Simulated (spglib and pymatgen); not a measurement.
```cif
data_F8K4Pd2
_chemical_formula_sum 'K4 Pd2 F8'
_space_group_name_H-M_alt 'C2/m'
_space_group_IT_number 12
_space_group_name_Hall '-C 2y'
_cell_length_a 9.44669
_cell_length_b 5.92693
_cell_length_c 4.26289
_cell_angle_alpha 90.000
_cell_angle_beta 91.090
_cell_angle_gamma 90.000
loop_
_atom_site_label
_atom_site_type_symbol
_atom_site_symmetry_multiplicity
_atom_site_Wyckoff_symbol
_atom_site_fract_x
_atom_site_fract_y
_atom_site_fract_z
_atom_site_occupancy
K1 K 4 i 0.34892 0.00000 0.28010 1
Pd1 Pd 2 a 0.00000 0.00000 0.00000 1
F1 F 8 j 0.10824 0.23870 0.22170 1
```

Q: Which lines does a powder of this crystal give with Cu Kα radiation (λ = 1.54184 Å)?

A: Simulated powder pattern, Cu Kα, λ = 1.54184 Å (kinematic, ideal powder, no thermal factors, no anomalous dispersion; the 30 strongest lines at most, above 1 %, up to 2θ = 90°):

```tsv
2θ (°)	d (Å)	I/Imax (%)	hkl
17.67	5.020	34	(110)
18.79	4.722	35	(200)
20.84	4.262	32	(001)
27.31	3.265	100	(-1 1 1)
27.59	3.233	6.8	(111)
27.93	3.194	19	(-2 0 1)
28.48	3.135	17	(201)
30.16	2.963	13	(020)
32.19	2.780	62	(310)
35.77	2.510	6.1	(220)
36.94	2.433	8.0	(021)
38.35	2.347	17	(-3 1 1)
41.95	2.153	57	(221)
43.46	2.082	13	(-4 0 1)
46.10	1.969	10	(-1 1 2)
46.41	1.956	9.2	(-2 0 2)
46.46	1.955	18	(112)
49.35	1.847	6.7	(420)
51.84	1.764	13	(-1 3 1)
53.81	1.704	8.9	(-4 2 1)
54.86	1.673	13	(330)
55.81	1.647	12	(511)
56.35	1.633	7.5	(-2 2 2)
56.97	1.617	6.7	(222)
57.72	1.597	7.4	(-4 0 2)
58.93	1.567	7.9	(402)
62.70	1.482	7.5	(040)
65.28	1.429	7.3	(132)
67.36	1.390	8.5	(620)
70.96	1.328	6.2	(-6 2 1)
```

Coordinates from mp-28163 of the Materials Project (computed, not measured). Worked out with spglib and pymatgen to 0.01 Å.
